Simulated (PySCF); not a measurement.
Gas-phase reaction: MgCl₂ + 2 H = MgH₂ + 2 Cl

Method: PySCF energies plus ideal-gas RRHO corrections (1 bar). † marks an energy on the PBE0/def2-TZVP geometry and frequencies; other levels use their own. MP2 and CCSD(T) freeze the core. 6-31G* has spherical d functions here. Open shells (unrestricted): H (multiplicity 2), Cl (multiplicity 2, electronic degeneracy 6); the rest are closed-shell singlets. Spin-orbit splitting is ignored; it lowers the true energy and changes the entropy of Cl. For Mg the outer core is correlated in a valence basis, which is rough. MgH₂: computed as isolated molecules; such fragments, hydroxides, amides, oligomers or adducts are transient or little studied in the gas. MP2 isn't extrapolated to the basis-set limit; its ΔH°(298 K) is 387.1 kJ in def2-SVP and 399.6 kJ in def2-TZVPP. CCSD(T) isn't extrapolated to the basis-set limit; its ΔH°(298 K) is 330.7 kJ in def2-SVP and 333.0 kJ in def2-TZVPP. The harmonic model lacks anharmonicity and excited electronic states, which grow with temperature; levels with a mode under 35 cm⁻¹ are left out. Soft modes under 120 cm⁻¹ make the harmonic entropy rough for MgCl₂.

| level | ΔE electronic, kJ | ΔH°(298 K), kJ | ΔS°(298 K), J/K | ΔG°(2000 K), kJ |
|---|---|---|---|---|
| CCSD(T)/def2-SVP† | 317 | 331 | 29 | 294 |
| HF/6-31G* | 294 | 309 | 30 | 271 |
| MP2/def2-SVP† | 373 | 387 | 29 | 350 |
| MP2/def2-TZVPP† | 386 | 400 | 29 | 363 |
| PBE/def2-TZVP† | 357 | 371 | 29 | 334 |
| PBE0/def2-SVP† | 360 | 374 | 29 | 337 |
| LDA/def2-TZVP† | 388 | 402 | 29 | 365 |
ΔH° is lowest at HF/6-31G* and highest at LDA/def2-TZVP†. No reference value is set beside these.
